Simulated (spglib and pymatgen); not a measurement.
## K3Tb(BO3)2: a form to analyse

The cell below is in an arbitrary setting: basis, origin, orientation and order of atoms are not standard.

```
CELL_PARAMETERS angstrom
      2.38534    -3.18009     8.61600
     -3.31810    -7.01945     8.77792
      8.49692    -0.40916    -2.50339
ATOMIC_POSITIONS crystal
  B  0.58601 0.85530 0.39341
  B  0.56081 0.38050 0.89341
  B  0.39305 0.38050 0.39341
  B  0.41825 0.85530 0.89341
  K  0.98953 0.61790 0.89341
  K  0.05459 0.38499 0.39341
  K  0.92447 0.85081 0.39341
  K  0.48953 0.61790 0.39341
  K  0.08877 0.85081 0.89341
  K  0.89029 0.38499 0.89341
  O  0.49215 0.31130 0.89341
  O  0.50340 0.20066 0.17757
  O  0.90734 0.60346 0.17757
  O  0.07172 0.63234 0.60925
  O  0.47566 0.03514 0.60925
  O  0.37846 0.63234 0.10925
  O  0.60060 0.60346 0.67757
  O  0.37895 0.92450 0.39341
  O  0.60011 0.31130 0.39341
  O  0.48691 0.92450 0.89341
  O  0.81014 0.20066 0.67757
  O  0.16892 0.03514 0.10925
  Tb 0.98953 0.11790 0.39341
  Tb 0.48953 0.11790 0.89341
```

### Question
Determine the space group and list the independent atoms.

### Answer
Orthorhombic, point group mmm, Pearson symbol oP24; the primitive cell holds 24 atoms. Sites, in one of the equivalent choices of origin:

Space group Pnnm (No. 58); a = 6.877 Å, b = 9.489 Å, c = 5.598 Å, α = 90.00°, β = 90.00°, γ = 90.00°

```
atom  site  symmetry       x       y       z
----  ----  --------  ------  ------  ------
K       4g       ..m  0.2329  0.1679  0.5000
K       2d     ..2/m  0.5000  0.0000  0.0000
Tb      2a     ..2/m  0.0000  0.0000  0.0000
B       4g       ..m  0.2626  0.3339  0.0000
O       8h         1  0.2986  0.4034  0.2158
O       4g       ..m  0.1934  0.1960  0.0000
```

Coordinates from mp-1211631 of the Materials Project (computed, not measured). By spglib and pymatgen, symprec 0.01 Å.
